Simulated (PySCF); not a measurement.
Ge2H5, SMILES [GeH2][GeH3], multiplicity 2.

Geometry: PBE0-D3(BJ)/def2-TZVP. The isomer is the one that the SMILES or the coordinates give; other isomers of the formula were not compared.

Level of theory: TDA-PBE/def2-SVPD (PySCF).

Vertical excitations. Gas-phase values at a fixed geometry.

Computed lowest excited states:
| state | energy (eV) | λ (nm) | f | main pairs |
|---|---|---|---|---|
| root 1 | 3.50 | 354 | 0.012 | β HOMO→LUMO 98 % |
| root 2 | 4.21 | 294 | 0.018 | α HOMO→LUMO 97 % |
| root 3 | 4.29 | 289 | 0.001 | β HOMO−1→LUMO 99 % |
| root 4 | 4.54 | 273 | 0.019 | α HOMO→LUMO+1 98 % |
| root 5 | 4.75 | 261 | 0.002 | α HOMO→LUMO+2 91 %, β HOMO−3→LUMO 8 % |
| root 6 | 4.76 | 260 | 0.015 | β HOMO−2→LUMO 93 % |
| root 7 | 4.96 | 250 | 0.000 | α HOMO→LUMO+2 8 %, β HOMO−3→LUMO 91 % |
| root 8 | 5.42 | 229 | 0.084 | α HOMO→LUMO+3 92 % |
| root 9 | 5.64 | 220 | 0.028 | α HOMO→LUMO+5 97 % |
| root 10 | 5.66 | 219 | 0.027 | α HOMO→LUMO+4 97 % |
Unrestricted roots are not spin-pure.
